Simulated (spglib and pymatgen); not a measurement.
This cell was written in a non-standard basis with a shifted origin.

```
YIn5Rh
1.0
   -1.21378    -1.07606     7.26402
   -0.39039     3.41687     8.06717
   -4.50104     0.93458    -0.61366
In Rh Y
5 1 1
Cartesian
 -4.64850   2.77979  10.84142
 -2.32763   0.49338   7.86184
 -1.59589   1.14209   3.48266
 -4.16646   3.20713   7.95659
 -2.76385   1.98814  13.33784
 -4.81917   0.74699   8.99743
 -4.21228   1.28502   5.36542
```

### Question
Determine the space group and list the independent atoms.

### Answer
Tetragonal, point group 4/mmm, Pearson symbol tP7; the primitive cell holds 7 atoms. Sites, in one of the equivalent choices of origin:

Space group P4/mmm (No. 123); a = b = 4.638 Å, c = 7.443 Å, α = β = γ = 90.00°

```
atom  site  symmetry       x       y       z
----  ----  --------  ------  ------  ------
Y       1a     4/mmm  0.0000  0.0000  0.0000
In      4i      2mm.  0.0000  0.5000  0.3014
In      1c     4/mmm  0.5000  0.5000  0.0000
Rh      1b     4/mmm  0.0000  0.0000  0.5000
```

Coordinates from mp-1206242 of the Materials Project (computed, not measured). By spglib and pymatgen, symprec 0.01 Å.
